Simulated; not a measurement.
# 1T-CaClI monolayer in a perpendicular field

What dipole does a perpendicular field induce in the 1T-CaClI monolayer, and does the gap follow? A positive field points along +c.

Method: plane-wave DFT, PBE-D3(BJ), built-in PAW (set soft_1); PAW set soft_1.

## (1) Set-up

The cell holds 3 atoms: 1 I, 1 Ca and 1 Cl. Its edges and angles: a = 4.156 Å, b = 4.156 Å, c = 37.398 Å, α = 90.0°, β = 90.0°, γ = 120.0°. Vacuum lies along c.

## (2) Relaxing the slab

The starting cell is a guess, so the in-plane lattice and the atoms are relaxed first, with the slab cut off from its images along the normal.

Contents of input.yaml:

```yaml
crystal:
  lattice:
    - [4.156226, 0.0, 0.0]
    - [-2.078113, 3.5993972999, 0.0]
    - [0.0, 0.0, 37.3977508457]
  atoms:
    - { symbol: I, position: [0.6666666667, 0.3333333333, 0.4572467492] }
    - { symbol: Ca, position: [0.0, 0.0, 0.5089631386] }
    - { symbol: Cl, position: [0.3333333333, 0.6666666667, 0.5427532508] }
  periodic: [true, true, false]
kpoints:
  mp_grid: { grid: [12, 12, 1] }
hamiltonian:
  xc: pbe
  dispersion: d3bj
  pseudopotentials: { kind: paw, paw: { folder: soft_1 } }
scf:
  occupations: { method: fermi_dirac, width: 0.05 }
  convergence: { dr2_threshold: 1.0e-09 }
relax:
  f_tol: 0.004
  max_steps: 90
  cell: {}
output:
  write_potential: true
  write_density: true
  volumetric_format: npy
```

Started as:

```
$ dft run input.yaml --threads 2 --pin off --max-ram 3072MiB --backend cpu --events-out ev --progress --plain --runs-dir out
```

Numbers of over 12 decimals in the logs are rounded to 6 here.

Log:

```text
Warning: relax.cell: scf.convergence.dr2_threshold = 1e-9 eV is looser than the 1.7223499803e-10 eV advised for a relaxation that steers and ends on the stress (1e-10 eV for each atom of the cell: 3, times the square of relax.cell.stress_2d_tol = 0.05 N/m over 13.2 Å (the atoms' height at the walk's start and 5 Å past either face), 3.789e-2 GPa, over a crystal's default 0.05). What an SCF threshold leaves in a stress goes as its square root, and in the free energy as the threshold itself, and one threshold admits the most on a small cell: [figures from the program's tests cut] Set scf.convergence.dr2_threshold to 1.7223499803e-10 eV or tighter. [rest of the remark cut]
Engine: dft, aarch64-unknown-linux-gnu
Pseudopotentials: kind: paw
Pseudopotential: I, paw, valence charge 17, recommended cutoff 420 eV (normal), soft_1/I.paw
Pseudopotential: Ca, paw, valence charge 10, recommended cutoff 420 eV (normal), soft_1/Ca.paw
Pseudopotential: Cl, paw, valence charge 7, recommended cutoff 420 eV (normal), soft_1/Cl.paw
Functional definition: PBE
  parameter kappa = 0.804
  parameter beta = 0.066725
  exchange = pbe_x(kappa = kappa, mu = beta*pi^2/3)
  correlation = pbe_c(beta = beta)
Crystal: 3 atoms, lattice volume = 559.467 Å³
Basis set: ecut = 420 eV, 10811 PW (Γ), exchange–correlation on 60×60×500 points (8 copies of the dense FFT grid, shifted against one another)
Bands: 21, of which v1, the nominal top of the filled ones, is band 17 counted from 1 (16 counted from 0)
Symmetry: 6 space group operations
Space group: P3m1 (ITA 156), of the structure as read, at distance tolerance 8.2e-5 Å
k-points: 19 of 144 (time reversal used)
Non-local potential: I, projectors of the file, l = 0: 2, l = 1: 2, l = 2: 2, l = 3: 1
Non-local potential: Ca, projectors of the file, l = 0: 3, l = 1: 2, l = 2: 2
Non-local potential: Cl, projectors of the file, l = 0: 2, l = 1: 2, l = 2: 1
PAW form: soft (Blöchl's): semilocal exchange-correlation on the pseudo side does not see the compensation charge
PAW one-centre angular grid: I, 590 points (default); XC on 64 Gauss nodes
PAW one-centre angular grid: Ca, 110 points (default); XC on 64 Gauss nodes
PAW one-centre angular grid: Cl, 110 points (default); XC on 64 Gauss nodes
Initial density: superposition of atomic densities (neutral atoms: chi_scale 0, normalization atom)
Initial wavefunctions: pseudopotential atomic-orbital guess
Functional: x = pbe(κ = 0.804, μ = 0.219515), c = pbe(β = 0.066725)
iter 1 solved again at ethr=2.61e-3 eV; its pass at ethr=3.10e-3 eV (dr2=8.89e-1 eV) is discarded
SCF iter   1: F=—  HF=-10416.089309 eV  |F-HF|=—  |Δ(HF+E_count)|=         —  Δρ=8.71e-3  dr2=8.95e-1  ethr=2.61e-3  ⟨swp⟩=1.0  Hψ=5420  notcnv=0
preconditioner: auto → Resta (q_TF=auto, 1.711 Å⁻¹)  ε∞=1.5  [insulator: Δε(μ)=3.610 eV  Ē_g=8.455 eV  σ=0.050 eV  W_gap=1.00  n_scr=20 (ndim 8)  ℏωp=5.9 eV  f_vac=0.801  D(μ)=0.00/eV (n_scr^D=0)  ε∞_Penn≈1.5  vacuum switching on, ρ_ref=5.2e-3 e/Å³]
SCF iter   2: F=—  HF=-10415.882694 eV  |F-HF|=—  |Δ(HF+E_count)|=   2.07e-1  Δρ=3.64e-3  dr2=1.19e-1  ethr=2.61e-3  ⟨swp⟩=3.7  Hψ=735  notcnv=0
SCF iter   3: F=—  HF=-10415.896549 eV  |F-HF|=—  |Δ(HF+E_count)|=   1.39e-2  Δρ=1.95e-3  dr2=4.59e-2  ethr=3.49e-4  ⟨swp⟩=4.5  Hψ=905  notcnv=0
SCF iter   4: F=—  HF=-10415.898015 eV  |F-HF|=—  |Δ(HF+E_count)|=   1.47e-3  Δρ=8.33e-4  dr2=7.61e-3  ethr=1.35e-4  ⟨swp⟩=4.4  Hψ=788  notcnv=0
SCF iter   5: F=—  HF=-10415.899480 eV  |F-HF|=—  |Δ(HF+E_count)|=   1.47e-3  Δρ=2.01e-4  dr2=2.83e-4  ethr=2.24e-5  ⟨swp⟩=2.2  Hψ=739  notcnv=0
SCF iter   6: F=—  HF=-10415.899696 eV  |F-HF|=—  |Δ(HF+E_count)|=   2.16e-4  Δρ=4.76e-5  dr2=1.89e-5  ethr=8.32e-7  ⟨swp⟩=3.4  Hψ=744  notcnv=0
SCF iter   7: F=—  HF=-10415.899705 eV  |F-HF|=—  |Δ(HF+E_count)|=   9.32e-6  Δρ=1.69e-5  dr2=1.55e-6  ethr=5.56e-8  ⟨swp⟩=3.1  Hψ=704  notcnv=0
SCF iter   8: F=—  HF=-10415.899493 eV  |F-HF|=—  |Δ(HF+E_count)|=   2.13e-4  Δρ=3.04e-6  dr2=3.99e-8  ethr=4.56e-9  ⟨swp⟩=3.4  Hψ=795  notcnv=0
SCF iter   9: F=—  HF=-10415.899493 eV  |F-HF|=—  |Δ(HF+E_count)|=   6.54e-8  Δρ=9.37e-7  dr2=4.11e-9  ethr=1.17e-10  ⟨swp⟩=3.1  Hψ=756  notcnv=0
SCF iter  10: F=-10415.899493 eV  HF=-10415.899493 eV  |F-HF|=5.11e-10  |Δ(HF+E_count)|=   1.23e-8  Δρ=2.66e-7  dr2=4.35e-10  ethr=2.94e-12  ⟨swp⟩=11.6  Hψ=2915  notcnv=0
SCF 1 converged in 10 iterations: F = -10415.899493 eV  dr2 = 4.35e-10
  greatest PAW one-centre occupation: 0.999 electrons in one spin orbital (limit 2), on the I atom at site 0 (counted from 0), in its partial waves of l = 2
relax step   1: F+E_penalty+E_count = -10415.89949281 eV  Δ(F+E_penalty+E_count) = +0.000e0 eV  max|allowed force component| = 3.450e-1 eV/Å  Δτ_max = 0.0000 Å  P = +1.219 N/m  Ω = 559.467 Å³  fix = [c, alpha, beta]  reactions: c +0.000 N/m  (10 SCF iters, accepted)
Crystal: 3 atoms, lattice volume = 568.158 Å³
Basis set: ecut = 420 eV, 10931 PW (Γ), exchange–correlation on 60×60×500 points (8 copies of the dense FFT grid, shifted against one another)
Initial density: handed on by an earlier stage of this run
Initial wavefunctions: those handed on with the density
iter 1 solved again at ethr=1.32e-4 eV; its pass at ethr=3.10e-3 eV (dr2=4.50e-2 eV) is discarded
SCF iter   1: F=—  HF=-10415.930820 eV  |F-HF|=—  |Δ(HF+E_count)|=         —  Δρ=1.16e-3  dr2=4.29e-2  ethr=1.32e-4  ⟨swp⟩=2.6  Hψ=3441  notcnv=0
preconditioner: auto → Resta (q_TF=auto, 1.706 Å⁻¹)  ε∞=1.5  [insulator: Δε(μ)=3.686 eV  Ē_g=8.321 eV  σ=0.050 eV  W_gap=1.00  n_scr=20 (ndim 8)  ℏωp=5.8 eV  f_vac=0.809  D(μ)=0.00/eV (n_scr^D=0)  ε∞_Penn≈1.5  vacuum switching on, ρ_ref=5.0e-3 e/Å³]
SCF iter   2: F=—  HF=-10415.919178 eV  |F-HF|=—  |Δ(HF+E_count)|=   1.16e-2  Δρ=6.90e-4  dr2=3.52e-3  ethr=1.26e-4  ⟨swp⟩=3.9  Hψ=799  notcnv=0
SCF iter   3: F=—  HF=-10415.918349 eV  |F-HF|=—  |Δ(HF+E_count)|=   8.29e-4  Δρ=2.62e-4  dr2=5.78e-4  ethr=1.04e-5  ⟨swp⟩=3.5  Hψ=867  notcnv=0
SCF iter   4: F=—  HF=-10415.918371 eV  |F-HF|=—  |Δ(HF+E_count)|=   2.16e-5  Δρ=1.32e-4  dr2=3.57e-4  ethr=1.70e-6  ⟨swp⟩=3.4  Hψ=789  notcnv=0
SCF iter   5: F=—  HF=-10415.918327 eV  |F-HF|=—  |Δ(HF+E_count)|=   4.34e-5  Δρ=4.44e-5  dr2=9.91e-6  ethr=1.05e-6  ⟨swp⟩=2.3  Hψ=484  notcnv=0
SCF iter   6: F=—  HF=-10415.918321 eV  |F-HF|=—  |Δ(HF+E_count)|=   5.97e-6  Δρ=1.25e-5  dr2=1.26e-6  ethr=2.91e-8  ⟨swp⟩=3.3  Hψ=807  notcnv=0
SCF iter   7: F=—  HF=-10415.918105 eV  |F-HF|=—  |Δ(HF+E_count)|=   2.17e-4  Δρ=2.89e-6  dr2=5.76e-8  ethr=3.69e-9  ⟨swp⟩=3.2  Hψ=746  notcnv=0
[...]
SCF iter   3: F=—  HF=-10415.928127 eV  |F-HF|=—  |Δ(HF+E_count)|=   9.79e-5  Δρ=1.15e-4  dr2=1.29e-4  ethr=1.72e-6  ⟨swp⟩=2.9  Hψ=693  notcnv=0
SCF iter   4: F=—  HF=-10415.928124 eV  |F-HF|=—  |Δ(HF+E_count)|=   3.15e-6  Δρ=5.95e-5  dr2=5.39e-5  ethr=3.81e-7  ⟨swp⟩=2.4  Hψ=558  notcnv=0
SCF iter   5: F=—  HF=-10415.928112 eV  |F-HF|=—  |Δ(HF+E_count)|=   1.26e-5  Δρ=2.05e-5  dr2=3.78e-6  ethr=1.58e-7  ⟨swp⟩=2.1  Hψ=515  notcnv=0
SCF iter   6: F=—  HF=-10415.928117 eV  |F-HF|=—  |Δ(HF+E_count)|=   5.23e-6  Δρ=6.40e-6  dr2=2.40e-7  ethr=1.11e-8  ⟨swp⟩=3.2  Hψ=779  notcnv=0
SCF iter   7: F=—  HF=-10415.927902 eV  |F-HF|=—  |Δ(HF+E_count)|=   2.15e-4  Δρ=2.40e-6  dr2=2.86e-8  ethr=7.05e-10  ⟨swp⟩=2.5  Hψ=752  notcnv=0
SCF iter   8: F=—  HF=-10415.927902 eV  |F-HF|=—  |Δ(HF+E_count)|=   1.52e-9  Δρ=4.52e-7  dr2=1.23e-9  ethr=8.42e-11  ⟨swp⟩=3.6  Hψ=873  notcnv=0
SCF iter   9: F=-10415.927902 eV  HF=-10415.927902 eV  |F-HF|=1.29e-10  |Δ(HF+E_count)|=  1.38e-10  Δρ=1.19e-7  dr2=9.36e-11  ethr=2.94e-12  ⟨swp⟩=11.0  Hψ=2732  notcnv=0
SCF 3 converged in 9 iterations: F = -10415.927902 eV  dr2 = 9.36e-11
relax step   3: F+E_penalty+E_count = -10415.92790181 eV  Δ(F+E_penalty+E_count) = -9.797e-3 eV  max|allowed force component| = 5.442e-2 eV/Å  Δτ_max = 0.0433 Å  P = +0.309 N/m  Ω = 573.901 Å³  energy of the carried Pulay correction = -8.387e-5 eV  fix = [c, alpha, beta]  reactions: c +0.000 N/m  (9 SCF iters, accepted)
[...]
relax step   4: F+E_penalty+E_count = -10415.93096098 eV  Δ(F+E_penalty+E_count) = -3.059e-3 eV  max|allowed force component| = 2.041e-2 eV/Å  Δτ_max = 0.0220 Å  P = +0.134 N/m  Ω = 581.738 Å³  energy of the carried Pulay correction = -1.285e-4 eV  fix = [c, alpha, beta]  reactions: c +0.000 N/m  (9 SCF iters, accepted)
[...]
relax step   5: F+E_penalty+E_count = -10415.93136858 eV  Δ(F+E_penalty+E_count) = -4.076e-4 eV  max|allowed force component| = 1.757e-2 eV/Å  Δτ_max = 0.0093 Å  P = +0.034 N/m  Ω = 585.946 Å³  energy of the carried Pulay correction = -1.523e-4 eV  fix = [c, alpha, beta]  reactions: c +0.000 N/m  (7 SCF iters, accepted)
[...]
relax step   6: F+E_penalty+E_count = -10415.93141677 eV  Δ(F+E_penalty+E_count) = -4.819e-5 eV  max|allowed force component| = 4.886e-4 eV/Å  Δτ_max = 0.0032 Å  P = +0.001 N/m  Ω = 586.173 Å³  energy of the carried Pulay correction = -1.535e-4 eV  fix = [c, alpha, beta]  reactions: c +0.000 N/m  (6 SCF iters, accepted)
Initial wavefunctions: pseudopotential atomic-orbital guess (no wavefunctions were taken with the density)
iter 1 solved again at ethr=1.78e-5 eV; its pass at ethr=3.10e-3 eV (dr2=6.05e-3 eV) is discarded
SCF iter   1: F=—  HF=-10415.929183 eV  |F-HF|=—  |Δ(HF+E_count)|=         —  Δρ=6.86e-5  dr2=6.52e-7  ethr=1.78e-5  ⟨swp⟩=4.5  Hψ=5816  notcnv=0
eigensolver tolerance schedule: the retry pair's looser diagonalisation over-reported the residual by 9288.63 of it (diagonalisation noise at an unbounded share of the residual, at the tolerance the schedule requests for it); recorded, not acted on — ethr = c·dr2/N_el stays at c = 1.0e-1
preconditioner: auto → Resta (q_TF=auto, 1.697 Å⁻¹)  ε∞=1.5  [insulator: Δε(μ)=3.880 eV  Ē_g=8.238 eV  σ=0.050 eV  W_gap=1.00  n_scr=20 (ndim 8)  ℏωp=5.7 eV  f_vac=0.811  D(μ)=0.00/eV (n_scr^D=0)  ε∞_Penn≈1.5  vacuum switching on, ρ_ref=4.9e-3 e/Å³]
SCF iter   2: F=—  HF=-10415.930655 eV  |F-HF|=—  |Δ(HF+E_count)|=   1.47e-3  Δρ=3.46e-5  dr2=2.33e-7  ethr=1.92e-9  ⟨swp⟩=4.6  Hψ=1218  notcnv=0
SCF iter   3: F=—  HF=-10415.931482 eV  |F-HF|=—  |Δ(HF+E_count)|=   8.27e-4  Δρ=6.79e-6  dr2=7.22e-8  ethr=6.84e-10  ⟨swp⟩=3.1  Hψ=802  notcnv=0
SCF iter   4: F=—  HF=-10415.931556 eV  |F-HF|=—  |Δ(HF+E_count)|=   7.41e-5  Δρ=1.05e-6  dr2=1.14e-8  ethr=2.12e-10  ⟨swp⟩=3.7  Hψ=829  notcnv=0
SCF iter   5: F=—  HF=-10415.931557 eV  |F-HF|=—  |Δ(HF+E_count)|=   6.98e-7  Δρ=6.81e-7  dr2=2.97e-9  ethr=3.35e-11  ⟨swp⟩=2.9  Hψ=541  notcnv=0
SCF iter   6: F=-10415.931557 eV  HF=-10415.931556 eV  |F-HF|=5.18e-7  |Δ(HF+E_count)|=   3.39e-7  Δρ=3.29e-7  dr2=3.56e-10  ethr=2.94e-12  ⟨swp⟩=18.1  Hψ=3532  notcnv=0
SCF 7 converged in 6 iterations: F = -10415.931557 eV  dr2 = 3.56e-10
relax step   7: F+E_penalty+E_count = -10415.93155674 eV  Δ(F+E_penalty+E_count) = -1.400e-4 eV  max|allowed force component| = 4.858e-4 eV/Å  Δτ_max = 0.0000 Å  P = -0.000 N/m  Ω = 586.173 Å³  fix = [c, alpha, beta]  reactions: c -0.000 N/m  stress off target by 7.26e-5 N/m on what of the cell is left free  SCF on the basis re-selected at this cell (its energy is not comparable with the rows above)  (6 SCF iters)
basis re-selected at this cell: Δ(F+E_penalty+E_count) = -1.400e-4 eV, ΔP = -0.001 N/m vs the last step (what re-selecting the basis moved, of the pressure what is left beyond the Pulay correction that the steps carried, after the strain that the cell walked since its last selection, with what the two solves' SCF thresholds leave and, on support functions, any second-order correction that the steps lacked; it is no m [...]
WARN: The output density's exchange-correlation potential varies sharply where the density is thin. Do not read a vacuum level from v_tot or v_xc, or from such a field of the output density. On a cell that repeats whose density bears no net charge and no dipole along the vacuum's axis use v_es (v_loc + v_h of the components); under efield.dipole_correction with no amplitude use v_es + v_field, which holds any externa [...]
SCF converged after 6 iterations
Free energy (F): -10415.931557 eV
Harris-Foulkes:  -10415.931556 eV  (|F-HF|=5.18e-7)
Internal energy: -10415.931557 eV  (E = F + TS)
E sigma→0 (E₀):  -10415.931557 eV
Fermi energy:    -4.464972 eV
--- Per-component energies (eV) ---
  E_band       = -926.469880
  E_kinetic    = 566.491297
  E_local      = -54907.573670  (includes V_loc(G=0)·N_el)
  E_nonlocal   = 237.389787
  E_hartree    = 26985.036569
  E_xc         = -344.203196
  E_vxc        = -387.470605  (∫ρ·V_xc dr)
  E_paw        = -6309.131594  (= ΣΔE_a)
  E_vpaw       = -405.379237  (= ΣTr[D̂ρ^β])
  E_aug_tail   = -0.002402  (compensation charges beyond the density's cutoff)
  E_ewald      = 23356.611218
  E_disp       = -0.549565  (pairwise vdW)
  E_smearing   = -0.000000  (= −TS)
  E_closure    = -0.000000  (closes the sum)
  Σ components = -10415.931557   (vs F -10415.931557, Δ=0.00e0)
--- Forces (eV/Å), atoms counted from 1 ---
  atom   1  I      0.00000000    -0.00000000    -0.00008538
  atom   2  Ca    -0.00000000     0.00000000     0.00048565
  atom   3  Cl     0.00000000     0.00000000    -0.00040081
  max |Σ_I F_I| component: 5.41e-7 eV/Å
--- 2D stress c σ (N/m, compression-positive) ---
       -0.000073       0.000000       0.000000
        0.000000      -0.000073       0.000000
        0.000000       0.000000      -0.000000
  P = ½ c Tr σ = -0.0001 N/m
--- Band table (eV; the first three rows and the last of 19) ---
  k-point 0: bands = [... 13 lower, -8.9091, -7.4604, -6.3960, -6.3960, -2.0190 (-2.0190°), -1.7553, -1.7553, -1.6001]
  k-point 1: bands = [... 13 lower, -8.9116, -7.4352, -6.5894, -6.4400, -1.9418 (-1.9418°), -1.7762 (-1.7762°), -1.6806, -1.4961]
  k-point 2: bands = [... 13 lower, -8.9188, -7.4115, -7.0198, -6.5537, -2.0492, -1.5571, -1.4846, -1.3230]
  k-point 18: bands = [... 13 lower, -8.9212, -7.8685, -7.8528, -7.3626, -1.6096, -1.4430, -1.1551, -0.5172]
  ° read free of the cell's end (the report's vacuum.weakly_bound_levels)
--- Relaxed structure (6 steps of the walk, 6 accepted, 1 SCFs on fresh bases) ---
  F+E_penalty+E_count = -10415.93155674 eV   max|allowed force component| = 4.858e-4 eV/Å   (the final SCF, on the basis selected at the relaxed cell)
  cell:  # Å, volume = 586.1729 Å³
    - [4.254268, 0.0, 0]
    - [-2.127134, 3.684304, 0]
    - [0, 0, 37.3977508457]
  atoms:
    - { symbol: I, position: [0.666667, 0.333333, 0.457608] }
    - { symbol: Ca, position: [-8.315066216088421e-19, 0, 0.508242] }
    - { symbol: Cl, position: [0.333333, 0.666667, 0.543113] }
```

Elapsed: 83 s, on 2 threads of Arm Neoverse V1, shared host; peak memory 0.74 GiB.

Relaxation path:

```
step  energy less that of the first step (eV)  largest force component (eV/Å)  volume (Å³)
   1                                   0.0000                          0.3450       559.47
   2                                  -0.0186                          0.2107       568.16
   3                                  -0.0284                          0.0544       573.90
   4                                  -0.0315                          0.0204       581.74
   5                                  -0.0319                          0.0176       585.95
   6                                  -0.0319                          0.0005       586.17
  7*                                  -0.0321                          0.0005       586.17
```

Relaxation steps marked * repeat the geometry before them on a plane-wave basis chosen anew for their cell, so energy and pressure can jump there.

Forces are held to the 6 operations that the run works with; a distortion that breaks them can't arise in this run.

```
cell as run  before  after  change
      a (Å)   4.156  4.254  +2.4 %
      b (Å)   4.156  4.254  +2.4 %
```

The atoms that moved most (Å, along periodic axes as changes of fractional coordinates times the final cell, across vacuum about the mean position):

```
atom     dx     dy      dz  length
 Ca2  0.000  0.000  -0.027   0.027
  I1  0.000  0.000   0.013   0.013
 Cl3  0.000  0.000   0.013   0.013
```

The relaxed structure:

```cif
data_structure
_symmetry_space_group_name_H-M 'P 1'
_symmetry_Int_Tables_number 1
_cell_length_a 4.2543
_cell_length_b 4.2543
_cell_length_c 37.3978
_cell_angle_alpha 90.000
_cell_angle_beta 90.000
_cell_angle_gamma 120.000
_cell_volume 586.17
loop_
_atom_site_label
_atom_site_type_symbol
_atom_site_fract_x
_atom_site_fract_y
_atom_site_fract_z
_atom_site_occupancy
I1 I 0.66667 0.33333 0.45761 1
Ca2 Ca 0.00000 0.00000 0.50824 1
Cl3 Cl 0.33333 0.66667 0.54311 1
```

This step gave:

```
gap on the k-mesh : 3.880 eV
```

The lattice constant a goes from 4.156 to 4.254 Å.

(Continued in part 2 of 2.)

[Logs are printed without paths, hosts, clocks, repeated set-up lines and the standing remarks that a program may print on its own settings, such as how far it seeks lower states.]

[Hosts, paths, dates, database ids (printed as entryN), source tags and the programs' standing remarks are cut or masked in the printed files.]

[Maps of the electrostatic potential energy from the program leave out the sawtooth potential of an applied field or a dipole correction, so their vacuum need not be flat; planar profiles and work functions include it.]
